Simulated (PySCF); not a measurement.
Gas-phase reaction: 2 vinylsilane + CH₃SiH₃ = 3 SiH₂ + CH₃C(CH₃)₂CH₃

Computed with PySCF (xtb for GFN2) and rigid-rotor harmonic-oscillator thermochemistry at 1 bar. † marks an energy on the PBE0/def2-TZVP geometry and frequencies; other levels use their own. MP2 and CCSD(T) freeze the core. All species are closed-shell singlets. B3LYP is the form with VWN-RPA correlation. MP2 isn't extrapolated to the basis-set limit; its ΔH°(298 K) is 455.2 kJ in def2-SVP and 500.2 kJ in def2-TZVPP. CCSD(T) isn't extrapolated to the basis-set limit. The harmonic model lacks anharmonicity and excited electronic states, which grow with temperature; levels with a mode under 35 cm⁻¹ are left out. Internal rotation in vinylsilane, CH₃SiH₃, CH₃C(CH₃)₂CH₃ is treated as a harmonic vibration of one conformer, which makes the entropy rough.

ΔH° and ΔS° at 298 K: B3LYP/def2-TZVP† 490 kJ, 100 J/K; CCSD(T)/def2-SVP† 417 kJ, 100 J/K; GFN2-xTB 319 kJ, 85 J/K; MP2/def2-TZVPP† 500 kJ, 100 J/K; PBE0/def2-TZVP 491 kJ, 100 J/K; r2SCAN/def2-TZVP† 533 kJ, 100 J/K.

**Question.** With the heat capacities included, give log10 K (1 bar) at 600, 1000, 1200, 2000, 2500 K from B3LYP/def2-TZVP†, CCSD(T)/def2-SVP†, GFN2-xTB, MP2/def2-TZVPP†, PBE0/def2-TZVP, r2SCAN/def2-TZVP†.

**Answer.** 
```csv
T (K),B3LYP/def2-TZVP†,CCSD(T)/def2-SVP†,GFN2-xTB,MP2/def2-TZVPP†,PBE0/def2-TZVP,r2SCAN/def2-TZVP†
600,-37.6,-31.2,-23.6,-38.4,-37.6,-41.2
1000,-20.7,-16.9,-12.8,-21.2,-20.8,-22.9
1200,-16.6,-13.4,-10.2,-17.0,-16.6,-18.4
2000,-8.5,-6.6,-5.2,-8.7,-8.5,-9.6
2500,-6.1,-4.6,-3.8,-6.3,-6.1,-7.0
```
